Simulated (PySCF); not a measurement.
Gas-phase reaction: HBNH + BH ⇌ NH3 + 2 B

Energies from PySCF, thermal terms from the rigid-rotor harmonic-oscillator model, ideal gas at 1 bar. † marks an energy on the PBE0/def2-TZVP geometry and frequencies; other levels use their own. MP2 and CCSD(T) freeze the core. 6-31G* has spherical d functions here. Open shells (unrestricted): B (multiplicity 2, electronic degeneracy 6); the rest are closed-shell singlets. Spin-orbit splitting is ignored; it lowers the true energy and changes the entropy of B. B3LYP is the form with VWN-RPA correlation. HBNH: computed as isolated molecules; such fragments, hydroxides, amides, oligomers or adducts are transient or little studied in the gas. MP2 isn't extrapolated to the basis-set limit; its ΔH°(298 K) is 635.5 kJ in def2-SVP and 614.1 kJ in def2-TZVPP. CCSD(T) isn't extrapolated to the basis-set limit; its ΔH°(298 K) is 607.4 kJ in def2-SVP and 584.0 kJ in def2-TZVPP. The harmonic model lacks anharmonicity and excited electronic states, which grow with temperature; levels with a mode under 35 cm⁻¹ are left out.

ΔH° and ΔS° at 298 K: B3LYP/def2-TZVP† 614 kJ, 118 J/K; CCSD(T)/def2-SVP† 607 kJ, 118 J/K; HF/6-31G* 490 kJ, 120 J/K; M06-2X/def2-TZVP† 626 kJ, 118 J/K; MP2/def2-TZVPP† 614 kJ, 118 J/K; PBE/def2-SVP 649 kJ, 118 J/K.

Task: With the heat capacities included, give log10 K (1 bar) at 500, 1000, 1200, 1600, 2500 K from B3LYP/def2-TZVP†, CCSD(T)/def2-SVP†, HF/6-31G*, M06-2X/def2-TZVP†, MP2/def2-TZVPP†, PBE/def2-SVP.

Result: 
```tsv
T (K)	B3LYP/def2-TZVP†	CCSD(T)/def2-SVP†	HF/6-31G*	M06-2X/def2-TZVP†	MP2/def2-TZVPP†	PBE/def2-SVP
500	-58.0	-57.3	-44.9	-59.2	-58.0	-61.6
1000	-26.0	-25.6	-19.3	-26.6	-26.0	-27.8
1200	-20.7	-20.4	-15.1	-21.2	-20.7	-22.2
1600	-14.0	-13.8	-9.8	-14.4	-14.0	-15.1
2500	-6.9	-6.8	-4.1	-7.1	-6.9	-7.6
```
